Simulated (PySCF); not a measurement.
Gas-phase reaction: 2 GaH + 2 Cl + H2 ⇌ 2 GaH2Cl

Computed with PySCF (xtb for GFN2) and rigid-rotor harmonic-oscillator thermochemistry at 1 bar. † marks an energy on the PBE0/def2-TZVP geometry and frequencies; other levels use their own. 6-31G* has spherical d functions here. Open shells (unrestricted): Cl (multiplicity 2); the rest are closed-shell singlets. GFN2 has no spin-polarisation term. Spin-orbit splitting is ignored; it lowers the true energy and changes the entropy of Cl. B3LYP is the form with VWN-RPA correlation. Ga: all electrons, no relativistic terms. GaH, GaH2Cl: computed as isolated molecules; such fragments, hydroxides, amides, oligomers or adducts are transient or little studied in the gas.

B3LYP/6-31G* gives ΔH°(298 K) = -727 kJ.

What do GFN2-xTB, HF/def2-TZVP†, PBE0/def2-QZVP† give?

GFN2-xTB: -794 kJ; HF/def2-TZVP†: -662 kJ; PBE0/def2-QZVP†: -826 kJ. For scale, ΔH°(298 K) is -727 kJ at this level, -816 kJ at ωB97M-V/def2-TZVP†, and runs from -960 to -644 kJ over the 20 levels computed († marks an energy on the PBE0/def2-TZVP geometry).
